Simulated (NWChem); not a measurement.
System: CH$_{4}$Cl$_{2}$OSi; SMILES C(O)[SiH](Cl)Cl

```xyz
9

O     -0.8771     2.4504     0.1169
C     -1.2047     1.1793    -0.4358
Si    -0.0875    -0.0738     0.4331
Cl    -0.7035    -1.9702    -0.1490
Cl     1.8826     0.2204    -0.1218
H     -1.3591     3.1353    -0.3713
H     -1.0334     1.1301    -1.5226
H     -2.2569     0.9009    -0.2577
H     -0.1615     0.0021     1.9048
```
Atoms are numbered in this order, from 1.

Computed with NWChem. Geometry optimised at B3LYP/6-31G*; all other runs use it. Pople sets run with spherical d functions. Vzz has the sign of the potential's second derivative.

```csv
quantity,level,value
anisotropy (bohr³) at 589 nm,B3LYP/STO-3G,___
Vzz O1 (a.u.),PBE/def2-TZVP,___
"charge (e), Mulliken C2",Hartree-Fock/6-31G*,-0.26
solvation free energy (kcal/mol) in chlorobenzene,"B3LYP/def2-SVP, SMD",-5.6
dipole (D),B3LYP/6-31G*,3.05
highest harmonic frequency (cm⁻¹),B3LYP/6-31G*,___
```

**Question.** Some entries are withheld; supply them.

**Answer.** 
- anisotropy (bohr³) at 589 nm, value: 15.8
- Vzz O1 (a.u.), value: -1.915
- highest harmonic frequency (cm⁻¹), value: 3737
